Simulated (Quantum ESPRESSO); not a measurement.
Field gradients of Ba₂NF from the PAW reconstruction of the field gradient on a scalar-relativistic PBE ground state (a modified build of Quantum ESPRESSO, JTH datasets). The input of pw.x:

```
&CONTROL
  calculation = 'scf'
  prefix = 'x'
  pseudo_dir = './pseudo'
  outdir = './out'
  tprnfor = .true.
/
&SYSTEM
  ibrav = 0
  nat = 4
  ntyp = 3
  ecutwfc = 50
  ecutrho = 200
  occupations = 'fixed'
  nbnd = 20
/
&ELECTRONS
  conv_thr = 1e-11
/
ATOMIC_SPECIES
Ba 137.327 Ba.GGA_PBE-JTH.UPF
N 14.007 N.GGA_PBE-JTH.UPF
F 18.998 F.GGA_PBE-JTH.UPF
CELL_PARAMETERS angstrom
    2.010819912342     1.160947417682     6.675103000000
   -2.010819912342     1.160947417682     6.675103000000
   -0.000000000000    -2.321894835365     6.675103000000
ATOMIC_POSITIONS crystal
Ba     0.757639000000     0.757639000000     0.757639000000
Ba     0.242361000000     0.242361000000     0.242361000000
N      0.500000000000     0.500000000000     0.500000000000
F     -0.000000000000    -0.000000000000    -0.000000000000
K_POINTS automatic
7 7 7 0 0 0
```
The cell comes from the Materials Project (a computed structure). It is Ba2NF in R-3m; whether this form has been observed was not checked. Stability against distortions was not tested.

Vzz is the sum of three terms, each taken along its main axis: the smooth valence density, the ions (nucleus and frozen core) with the augmentation charges of all other spheres, and the all-electron minus smooth density in the atom's own sphere. The split hangs on the datasets.  Cores are frozen. Against all-electron runs on small test molecules, this scheme's |Vzz| missed by under 1 % on N, −6 to +4 % (−29 % in KF) on F. Ba had no test against all-electron runs. Spin–orbit coupling is left out, a limit on Ba.

```
site             smooth valence density  ions and other spheres  own sphere  Vzz (a.u.)
---------------  ----------------------  ----------------------  ----------  ----------
Ba (atoms 1, 2)                   0.008                  -0.003         [?]         [?]
N (atom 3)                        0.084                  -0.064         [?]         [?]
F (atom 4)                       -0.068                   0.063         [?]         [?]
```

**Question.** What belongs in the gaps?

**Answer.** 
- Ba (atoms 1, 2), own sphere: 0.391
- Ba (atoms 1, 2), Vzz (a.u.): 0.396
- N (atom 3), own sphere: 0.026
- N (atom 3), Vzz (a.u.): 0.047
- F (atom 4), own sphere: -0.034
- F (atom 4), Vzz (a.u.): -0.040
